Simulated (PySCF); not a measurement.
Gas-phase reaction: 2 GeBr₂ + 6 H → Ge₂H₆ + 2 Br₂

Energies from PySCF, thermal terms from the rigid-rotor harmonic-oscillator model, ideal gas at 1 bar. † marks an energy on the PBE0/def2-TZVP geometry and frequencies; other levels use their own. CCSD(T) freezes the core. Open shells (unrestricted): H (multiplicity 2); the rest are closed-shell singlets. Br, Ge: all electrons, no relativistic terms. CCSD(T) isn't extrapolated to the basis-set limit; its ΔH°(298 K) is -911.5 kJ in def2-SVP and -969.9 kJ in def2-TZVPP. The harmonic model lacks anharmonicity and excited electronic states, which grow with temperature; levels with a mode under 35 cm⁻¹ are left out. Internal rotation in Ge₂H₆ is treated as a harmonic vibration of one conformer, which makes the entropy rough. Soft modes under 120 cm⁻¹ make the harmonic entropy rough for GeBr₂.

```json
[
 {"level": "CCSD(T)/def2-TZVPP†", "ΔE electronic, kJ": "-1058", "ΔH°(298 K), kJ": "-970", "ΔS°(298 K), J/K": "-536", "ΔG°(1600 K), kJ": "-48"},
 {"level": "PBE/def2-TZVP†", "ΔE electronic, kJ": "-975", "ΔH°(298 K), kJ": "-887", "ΔS°(298 K), J/K": "-536", "ΔG°(1600 K), kJ": "35"},
 {"level": "PBE0/def2-SVP†", "ΔE electronic, kJ": "-988", "ΔH°(298 K), kJ": "-900", "ΔS°(298 K), J/K": "-536", "ΔG°(1600 K), kJ": "21"},
 {"level": "PBE0/def2-TZVP", "ΔE electronic, kJ": "-996", "ΔH°(298 K), kJ": "-909", "ΔS°(298 K), J/K": "-536", "ΔG°(1600 K), kJ": "13"},
 {"level": "ωB97M-V/def2-TZVP†", "ΔE electronic, kJ": "-1028", "ΔH°(298 K), kJ": "-940", "ΔS°(298 K), J/K": "-536", "ΔG°(1600 K), kJ": "-18"}
]
```
ΔH° is lowest at CCSD(T)/def2-TZVPP† and highest at PBE/def2-TZVP†. No reference value is set beside these.
